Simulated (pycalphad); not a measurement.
An equivalent pycalphad script:

```python
from pycalphad import Database, equilibrium, calculate, variables as v
import numpy as np
db = Database('COST507.tdb')
comps = ['MG', 'CR', 'ZN', 'VA']
phases = ['BCC_A2', 'CRZN13', 'CRZN17', 'HCP_A3', 'HCP_ZN', 'LAVES_C14', 'LIQUID', 'MG2ZN11', 'MG2ZN3', 'MG7ZN3', 'MGZN', 'MGZN2']
eq = equilibrium(db, comps, phases, {v.X('CR'): 0.0242, v.X('ZN'): 0.0067, v.T: np.arange(1450, 349, -50), v.P: 101325, v.N: 1}, output=['HM', 'SM'])
```

Source of the numbers: pycalphad with the COST 507 light-alloy database (1999); pressure 1 atm. No gas phase is included, though pure Mg and Zn would boil below 1177 °C. These are 1990s assessments: newer ones move some temperatures and phases. Not assessed as a whole: an extrapolation from subsystems, which can miss ternary compounds. Phase fractions are per mole of atoms. Diffusion is slow at the low end, where real alloys seldom reach equilibrium.

Results at three of the temperatures:

```
T = 1400.00 K, P = 101325 Pa, N = 1 mol of atoms
G = -80122 J/mol, H = 42260 J/mol, S = 87.42 J/(mol K)  (SER reference)
chemical potentials (J/mol): Mg -80029, Cr -61525, Zn -160759
phase             fraction      x(Mg)      x(Cr)      x(Zn)
LIQUID              0.9762     0.9927   0.000438     0.0069
BCC_A2              0.0238   4.43e-05     1.0000   1.36e-07
```

```
T = 750.00 K, P = 101325 Pa, N = 1 mol of atoms
G = -30926 J/mol, H = 12352 J/mol, S = 57.70 J/(mol K)  (SER reference)
chemical potentials (J/mol): Mg -30873, Cr -23719, Zn -64653
phase             fraction      x(Mg)      x(Cr)      x(Zn)
HCP_A3              0.9758     0.9931   3.27e-05     0.0069
BCC_A2              0.0242   5.16e-05     0.9999   7.38e-07
```

```
T = 350.00 K, P = 101325 Pa, N = 1 mol of atoms
G = -11606 J/mol, H = 1230 J/mol, S = 36.67 J/(mol K)  (SER reference)
chemical potentials (J/mol): Mg -11551, Cr -8342, Zn -31305
phase             fraction      x(Mg)      x(Cr)      x(Zn)
HCP_A3              0.9686     0.9969   1.44e-05     0.0031
BCC_A2              0.0242   2.93e-05     1.0000    1.1e-07
MGZN                0.0072     0.4800       none     0.5200
```

Changes of the phase set, refined by bisection:

```tsv
T (°C)	phases above	phases below
644.6	BCC_A2 + LIQUID	BCC_A2 + HCP_A3 + LIQUID
581.6	BCC_A2 + HCP_A3 + LIQUID	BCC_A2 + HCP_A3
141.6	BCC_A2 + HCP_A3	BCC_A2 + HCP_A3 + MGZN
```

Database names, with the compositions (at.%) that they take in these runs: MGZN: Zn 52 Mg 48. BCC_A2 is bcc; HCP_A3 is hcp. An entry "none" or "no" means that the model of the phase leaves that element out.
